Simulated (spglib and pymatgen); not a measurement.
## CrHgO₄ structure problem

Space group P2₁/c (No. 14); a = 5.5323 Å, b = 8.4704 Å, c = 8.8265 Å, α = 90.00°, β = 124.41°, γ = 90.00°

```tsv
atom	site	symmetry	x	y	z
Cr	4e	1	0.3914	0.3109	0.1616
Hg	4e	1	0.0893	0.5389	0.3359
O	4e	1	0.7258	0.2791	0.2208
O	4e	1	0.2313	0.0667	0.4917
O	4e	1	0.2030	0.1398	0.1027
O	4e	1	0.4080	0.3862	0.3433
```

### Question
Treat the ions as point charges Cr +6, Hg +2, O -2: what are the Madelung potentials and the lattice sum per formula unit?

### Answer
Ewald energy -324.91 eV per CrHgO4 (-31349 kJ/mol). Potentials: Cr (4e) -63.00 V, Hg (4e) -23.35 V, O (4e at 0.726, 0.279, 0.221) 27.92 V, O (4e at 0.231, 0.067, 0.492) 28.16 V, O (4e at 0.203, 0.140, 0.103) 28.13 V, O (4e at 0.408, 0.386, 0.343) 28.35 V (zero of potential: the cell average). This is the point-charge term alone, without repulsion, polarisation or covalency.

Coordinates from mp-19155 of the Materials Project (computed, not measured). By spglib and pymatgen, symprec 0.01 Å.
